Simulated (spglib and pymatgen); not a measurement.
```
CELL_PARAMETERS angstrom
      7.14973    -4.24954     0.00000
      7.14973     4.24954     0.00000
     -1.46651     0.00000     9.09778
ATOMIC_POSITIONS crystal
  Hg 0.73250 0.22450 0.24250
  Hg 0.26750 0.77550 0.75750
  Hg 0.77550 0.26750 0.75750
  Hg 0.22450 0.73250 0.24250
  Hg 0.27640 0.27640 0.95340
  Hg 0.72360 0.72360 0.04660
  Hg 0.78270 0.78270 0.50980
  Hg 0.21730 0.21730 0.49020
  As 0.04010 0.04010 0.39110
  As 0.95990 0.95990 0.60890
  As 0.44570 0.44570 0.09050
  As 0.55430 0.55430 0.90950
  Cl 0.55230 0.99170 0.26120
  Cl 0.44770 0.00830 0.73880
  Cl 0.00830 0.44770 0.73880
  Cl 0.99170 0.55230 0.26120
  Cl 0.88900 0.88900 0.99050
  Cl 0.11100 0.11100 0.00950
  Cl 0.38930 0.38930 0.51990
  Cl 0.61070 0.61070 0.48010
```

Question: Give the reciprocal lattice vectors (with 2π) and the volume of the Brillouin zone.

Answer: rows in 1/Å:
```
 0.4394  -0.7393   0.0708
 0.4394   0.7393   0.0708
 0.0000   0.0000   0.6906
```

Zone volume 0.4487 Å⁻³.

Question: Reduce the Γ-centred 6×6×6 Monkhorst–Pack mesh by symmetry and time reversal: how many points are left?

Answer: 68 of 216.

Structure: Materials Project mp-28224, relaxed with DFT. Analysis: spglib and pymatgen, 0.01 Å.
